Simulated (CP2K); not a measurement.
CP2K run on CuI (P1, 2 atoms in the cell): self-consistent single point.

Level of theory: LDA (Pade form), GPW, DZVP-MOLOPT-SR-GTH basis, GTH-PADE potentials (GTH_POTENTIALS) run with CP2K 2026.2.

```
CELL_PARAMETERS angstrom
      4.27800     0.00000     0.00000
      2.13900     3.70485     0.00000
      2.13900     1.23495     3.49297
ATOMIC_POSITIONS crystal
  Cu 0.00347 0.00127 0.00056
  I  0.24652 0.24874 0.24944
```

Reference input (self-consistent single point, DFT PBE, GPW, DZVP-MOLOPT-SR-GTH basis, GTH-PBE potentials (GTH_POTENTIALS)): CUTOFF = 600 Ry; REL_CUTOFF = 50 Ry; SMEAR/METHOD = FERMI_DIRAC; ELECTRONIC_TEMPERATURE = 116.05 K; KPOINTS/SCHEME = MONKHORST-PACK 6 6 6; GAMMA_CENTERED = T; XC_FUNCTIONAL = PBE; Cu/BASIS_SET = DZVP-MOLOPT-SR-GTH-q11; Cu/POTENTIAL = GTH-PBE-q11; I/BASIS_SET = DZVP-MOLOPT-SR-GTH-q7; I/POTENTIAL = GTH-PBE-q7; METHOD = GPW. This run's input differs from it in these lines:

```diff
@@ -44,3 +44,3 @@
     &XC
-      &XC_FUNCTIONAL PBE
+      &XC_FUNCTIONAL PADE
       &END XC_FUNCTIONAL
@@ -75,3 +75,3 @@
       BASIS_SET DZVP-MOLOPT-SR-GTH-q11
-      POTENTIAL GTH-PBE-q11
+      POTENTIAL GTH-PADE-q11
     &END KIND
@@ -79,3 +79,3 @@
       BASIS_SET DZVP-MOLOPT-SR-GTH-q7
-      POTENTIAL GTH-PBE-q7
+      POTENTIAL GTH-PADE-q7
     &END KIND
```

Output (repeated stretches shortened):

```
 SCF WAVEFUNCTION OPTIMIZATION

  Step     Update method      Time    Convergence         Total energy    Change
     1 NoMix/Diag. 0.20E+00      -     0.49170982       -59.6777668786 -5.97E+01
     2 Broy./Diag. 0.20E+00      -     0.08265617       -60.7879891476 -1.11E+00
     3 Broy./Diag. 0.20E+00      -     0.03744713       -60.0458628324  7.42E-01
     4 Broy./Diag. 0.20E+00      -     0.01906844       -59.6967933825  3.49E-01
     5 Broy./Diag. 0.20E+00      -     0.00949248       -59.5596396087  1.37E-01
     6 Broy./Diag. 0.20E+00      -     0.00339059       -59.6179718227 -5.83E-02
   [... 4 lines left out ...]
    11 Broy./Diag. 0.20E+00      -     0.00005299       -59.6298351045 -9.00E-04
    12 Broy./Diag. 0.20E+00      -     0.00001241       -59.6299391619 -1.04E-04
    13 Broy./Diag. 0.20E+00      -     0.00000448       -59.6299246174  1.45E-05
    14 Broy./Diag. 0.20E+00      -     0.00000053       -59.6299037753  2.08E-05
  *** SCF run converged in    14 steps ***

  Overlap energy of the core charge distribution:               0.00000000906103
  Self energy of the core charge distribution:                -89.08606749651483
  Core Hamiltonian energy:                                     26.59836977242903
  Hartree energy:                                              12.70260297957635
  Exchange-correlation energy:                                 -9.84480903986971
  Electronic entropic energy:                                  -0.00000000000000
  Fermi energy:                                                 0.13986528910397

  Total energy:                                               -59.62990377531812
  Total energy (extrapolated to T->0):                        -59.62990377531812

                     Mulliken Population Analysis

   [... lines left out ...]

 STRESS| Analytical stress tensor [bar]
 STRESS|                        x                   y                   z
 STRESS|      x       -2.38110466386E+04   3.16829996179E+03   2.25746231984E+03
 STRESS|      y        3.16829996179E+03  -2.59318209984E+04   8.01371275207E+02
 STRESS|      z        2.25746231984E+03   8.01371275207E+02  -2.59086681919E+04
 STRESS| 1/3 Trace                                            -2.52171786096E+04
```

The run converged in 14 iterations. Against the reference run the pressure goes from 2.17 to -2.52 GPa, the largest force goes from 0.133 to 0.118 eV/Å and the gap on the mesh goes from 1.175 to 1.002 eV.

The starting cell has typed, rounded lattice constants, without a prior relaxation at this level. Its atoms were displaced at random from the sites of space group no. 216. Spin-orbit coupling is off. Values carry the incompleteness of an atom-centred basis.

Cost on one core of a shared machine: roughly 60 s.
